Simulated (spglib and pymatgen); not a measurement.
Simulated powder pattern, Cu Kα1, λ = 1.54056 Å (kinematic, ideal powder, no thermal factors, no anomalous dispersion; the 14 strongest lines at most, above 1 %, up to 2θ = 90°):

| 2θ (°) | I/Imax (%) |
|---|---|
| 12.86 | 22 |
| 24.72 | 16 |
| 25.88 | 76 |
| 26.33 | 40 |
| 27.71 | 100 |
| 30.10 | 67 |
| 32.94 | 22 |
| 39.64 | 17 |
| 42.79 | 57 |
| 43.38 | 22 |
| 50.95 | 37 |
| 51.75 | 17 |
| 69.33 | 14 |
| 71.41 | 17 |

Q: Which structure gives this pattern?
A. CsSnI3, Pnma (No. 62), a = 10.5977 Å, b = 4.7828 Å, c = 17.9646 Å, α = β = γ = 90.00°
B. CsSnI3, Pnma (No. 62), a = 8.6778 Å, b = 12.6239 Å, c = 8.7297 Å, α = β = γ = 90.00°
C. Cs3Zr2I9, P6₃/mmc (No. 194), a = b = 8.4453 Å, c = 20.2906 Å, α = β = 90.00°, γ = 120.00°
D. CsYbI3, Pnma (No. 62), a = 8.7846 Å, b = 12.3995 Å, c = 8.5711 Å, α = β = γ = 90.00°

A: C, Cs3Zr2I9, P6₃/mmc (No. 194), a = b = 8.4453 Å, c = 20.2906 Å, α = β = 90.00°, γ = 120.00°

Other candidates: CsSnI3, DFT-relaxed, Materials Project mp-568570; CsYbI3, DFT-relaxed, Materials Project mp-1185576; CsSnI3, DFT-relaxed, Materials Project mp-27381.

The structure is the DFT-relaxed one (GGA, GGA+U or r2SCAN) of Materials Project entry mp-540822. Worked out with spglib and pymatgen to 0.01 Å.
